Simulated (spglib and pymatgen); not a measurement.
```cif
data_Ga3Sc
_chemical_formula_sum 'Sc1 Ga3'
_space_group_name_H-M_alt 'Pm-3m'
_space_group_IT_number 221
_space_group_name_Hall '-P 4 2 3'
_cell_length_a 4.08176
_cell_length_b 4.08176
_cell_length_c 4.08176
_cell_angle_alpha 90.000
_cell_angle_beta 90.000
_cell_angle_gamma 90.000
loop_
_atom_site_label
_atom_site_type_symbol
_atom_site_symmetry_multiplicity
_atom_site_Wyckoff_symbol
_atom_site_fract_x
_atom_site_fract_y
_atom_site_fract_z
_atom_site_occupancy
Sc1 Sc 1 a 0.00000 0.00000 0.00000 1
Ga1 Ga 3 c 0.00000 0.50000 0.50000 1
```

Describe the stacking of atomic layers parallel to (001) and the surface mesh of an ideal cut.

Surface mesh 4.082 Å × 4.082 Å, angle 90.0°, area 16.66 Å². The stacking repeats (up to a lateral shift) every 4.082 Å. Layers (atoms within 0.1 Å grouped), per mesh:

```csv
layer,height (Å),atoms,gap to next (Å)
1,0.00,Ga Sc,2.04
2,2.04,Ga2,2.04
```

The structure is the DFT-relaxed one (GGA, GGA+U or r2SCAN) of Materials Project entry mp-932. Worked out with spglib and pymatgen to 0.01 Å.
